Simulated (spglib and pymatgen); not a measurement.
SrAg3Pd2 structure problem

An unreduced description of a crystal follows.

```cif
data_Ag6Pd4Sr2
_chemical_formula_sum 'Ag6 Pd4 Sr2'
_space_group_name_H-M_alt 'P 1'
_space_group_IT_number 1
_cell_length_a 7.17951
_cell_length_b 7.17951
_cell_length_c 5.54858
_cell_angle_alpha 112.732
_cell_angle_beta 67.268
_cell_angle_gamma 95.975
loop_
_space_group_symop_operation_xyz
  'x, y, z'
loop_
_atom_site_label
_atom_site_type_symbol
_atom_site_fract_x
_atom_site_fract_y
_atom_site_fract_z
_atom_site_occupancy
Ag1 Ag 0.05876 0.63245 0.34422 1
Ag2 Ag 0.55876 0.13245 0.34422 1
Ag3 Ag 0.30876 0.88245 0.59422 1
Ag4 Ag 0.05876 0.63245 0.84422 1
Ag5 Ag 0.55876 0.13245 0.84422 1
Ag6 Ag 0.80876 0.38245 0.09422 1
Pd1 Pd 0.22543 0.29912 0.84422 1
Pd2 Pd 0.89209 0.96579 0.84422 1
Pd3 Pd 0.72543 0.79912 0.34422 1
Pd4 Pd 0.39209 0.46579 0.34422 1
Sr1 Sr 0.55876 0.63245 0.84422 1
Sr2 Sr 0.05876 0.13245 0.34422 1
```

Q: Reduce this cell to its standard setting and name the space group.

A: Hexagonal, point group 6/mmm, Pearson symbol hP6; the primitive cell holds 6 atoms. Sites, in one of the equivalent choices of origin:

Space group P6/mmm (No. 191); a = b = 5.5486 Å, c = 4.5562 Å, α = β = 90.00°, γ = 120.00°

```
atom  site  symmetry       x       y       z
----  ----  --------  ------  ------  ------
Sr      1a     6/mmm  0.0000  0.0000  0.0000
Ag      3g       mmm  0.5000  0.5000  0.5000
Pd      2c      -6m2  0.3333  0.6667  0.0000
```

Coordinates from mp-1218349 of the Materials Project (computed, not measured). Analysis: spglib and pymatgen, 0.01 Å.
